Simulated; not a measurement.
Reaction: C3H6O (SMILES C(C=O)C) → C3H6O (SMILES C[C@H]1CO1)
Each species at its own B3LYP-D3(BJ)/def2-TZVP minimum, one conformer.

Total energies in hartree. UHF or UKS for unpaired electrons; spin-orbit terms are left out. Cores are frozen in correlated methods. No relativity.

```csv
species,HF/cc-pVTZ,CCSD(T)/cc-pVTZ,HF/cc-pVQZ,CCSD(T)/cc-pVQZ,CCSD(T)/cc-pVDZ,CCSDT(Q)/cc-pVDZ
1: C3H6O (SMILES CCC=O),-192.02369,-192.82682,-192.03727,-192.88522,-192.62813,-192.63054
2: C3H6O (SMILES C[C@H]1CO1),-191.98105,-192.79077,-191.99461,-192.84964,-192.58637,-192.58859
```

Task: Work out the isomerisation energy (electronic) in kcal/mol: take Hartree-Fock from cc-pVQZ, extrapolate the CCSD(T) correlation energy as X^-3 (X = 3, 4), and add CCSDT(Q) - CCSD(T) in cc-pVDZ. 1 hartree = 627.51 kcal/mol.

Result: 
Species 1: correlation (64·(-0.84795) - 27·(-0.80313))/37 = -0.88066; step -0.00241; E1 = -192.03727 + (-0.88066) + (-0.00241) = -192.92034
Species 2: correlation (64·(-0.85503) - 27·(-0.80972))/37 = -0.88809; step -0.00222; E2 = -191.99461 + (-0.88809) + (-0.00222) = -192.88492
-1·E1 +1·E2 = 0.03542 hartree = 22.2 kcal/mol.
